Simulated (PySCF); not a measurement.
[Zr(OCH3)(SH)3], neutral singlet in the gas phase. 

Cartesian coordinates (Å):
```xyz
12

Zr    -0.1463    -0.2857     0.0277
O     -0.7488     0.8472    -1.3787
C     -1.1149     1.7214    -2.4102
H     -0.4088     1.6342    -3.2642
H     -1.1062     2.7731    -2.0501
H     -2.1376     1.4820    -2.7733
S     -0.4880     0.7865     2.2180
H     -1.7200     1.2463     1.8442
S     -1.3862    -2.3999    -0.0855
H     -1.1535    -2.5774     1.2504
S      2.2548    -0.7769    -0.1186
H      2.5249     0.5523    -0.2933
```
Charge 0, multiplicity 1.

All levels are single points at this geometry (PBE-D3(BJ)/def2-SVP); Pople sets use spherical d functions. Orbital energies aren't observables, and empty levels follow the basis.

HF/6-31G* (LANL2DZ on Zr) in PySCF gives gap (eV) = 11.25.

Question: Estimate the gap (eV) from each of these levels: PBE-D3(BJ)/def2-TZVP in PySCF; TPSSh-D3(BJ)/def2-TZVP in PySCF; BP86/6-31G* (LANL2DZ on Zr) in PySCF; PBE/6-31G* (LANL2DZ on Zr) in PySCF; SVWN5/6-31G* (LANL2DZ on Zr) in PySCF.

Answer: 
| level | gap (eV) |
|---|---|
| PBE-D3(BJ)/def2-TZVP in PySCF | 3.65 |
| TPSSh-D3(BJ)/def2-TZVP in PySCF | 4.58 |
| BP86/6-31G* (LANL2DZ on Zr) in PySCF | 3.48 |
| PBE/6-31G* (LANL2DZ on Zr) in PySCF | 3.49 |
| SVWN5/6-31G* (LANL2DZ on Zr) in PySCF | 3.48 |
